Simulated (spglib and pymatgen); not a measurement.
Space group R-3m, hexagonal axes (No. 166); a = 5.5756 Å, b = 5.5756 Å, c = 25.1542 Å, α = 90.00°, β = 90.00°, γ = 120.00°

| atom | site | symmetry | x | y | z |
|---|---|---|---|---|---|
| K | 6c | 3m | 0.0000 | 0.0000 | 0.3769 |
| K | 6c | 3m | 0.0000 | 0.0000 | 0.2086 |
| Be | 3a | -3m | 0.0000 | 0.0000 | 0.0000 |
| P | 6c | 3m | 0.0000 | 0.0000 | 0.0790 |

List all atoms of the conventional cell.

21 atoms, in fractional coordinates:

```tsv
atom	x	y	z
K	0.0000	0.0000	0.3769
K	0.0000	0.0000	0.6231
K	0.3333	0.6667	0.0436
K	0.3333	0.6667	0.2898
K	0.6667	0.3333	0.7102
K	0.6667	0.3333	0.9564
K	0.0000	0.0000	0.2086
K	0.0000	0.0000	0.7914
K	0.3333	0.6667	0.4581
K	0.3333	0.6667	0.8753
K	0.6667	0.3333	0.1247
K	0.6667	0.3333	0.5419
Be	0.0000	0.0000	0.0000
Be	0.3333	0.6667	0.6667
Be	0.6667	0.3333	0.3333
P	0.0000	0.0000	0.0790
P	0.0000	0.0000	0.9210
P	0.3333	0.6667	0.5877
P	0.3333	0.6667	0.7457
P	0.6667	0.3333	0.2543
P	0.6667	0.3333	0.4123
```

Coordinates from mp-9872 of the Materials Project (computed, not measured). By spglib and pymatgen, symprec 0.01 Å.
